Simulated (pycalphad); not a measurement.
Source of the numbers: pycalphad with the COST 507 light-alloy database (1999); pressure 1 atm. These are 1990s assessments: newer ones move some temperatures and phases. Phase fractions are per mole of atoms.

Q: Give the equilibrium state of Zr-10.85Sn (wt.%) at 977 °C.

A: HCP_A3, fraction 0.809, with 7.5 Sn wt.%; SNZR4, fraction 0.191, with 24.5 Sn wt.%.

Q: Give the equilibrium state of Zr-10.85Sn (wt.%) at 1052 °C.

A: 
```
T = 1325.00 K, P = 101325 Pa, N = 1 mol of atoms
G = -102610 J/mol, H = 16627 J/mol, S = 89.99 J/(mol K)  (SER reference)
chemical potentials (J/mol): Zr -80696, Sn -336993
phase             fraction      x(Zr)      x(Sn)
BCC_A2              0.7347     0.9559     0.0441
SNZR4               0.2653     0.8000     0.2000
```

Database names, with the compositions (at.%) that they take in these runs: SNZR4: Zr 80 Sn 20. BCC_A2 is bcc; HCP_A3 is hcp.
